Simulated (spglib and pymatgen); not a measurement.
```
La2B4Rh5
1.0
    0.00000     5.02449     5.65632
    2.76083     0.00000     5.65632
    2.76083     5.02449     0.00000
La B Rh
2 4 5
Direct
  0.85739   0.85739   0.14261
  0.14261   0.14261   0.85739
  0.79186   0.46682   0.53318
  0.20814   0.53318   0.46682
  0.46682   0.79186   0.20814
  0.53318   0.20814   0.79186
  0.75000   0.75000   0.75000
  0.25000   0.25000   0.25000
  0.50000   0.50000   0.00000
  0.00000   0.00000   0.50000
  0.50000   0.50000   0.50000
```

Task: Compute the reciprocal basis b1, b2, b3 (a_i·b_j = 2π δ_ij).

Result: rows in 1/Å:
```
-1.1379   0.6253   0.5554
 1.1379  -0.6253   0.5554
 1.1379   0.6253  -0.5554
```

Zone volume 1.581 Å⁻³.

Task: How many irreducible k-points remain of a Γ-centred 6×6×6 mesh, with time reversal?

Result: 46 of 216.

Coordinates from mp-14696 of the Materials Project (computed, not measured). (spglib and pymatgen; tolerance 0.01 Å.)
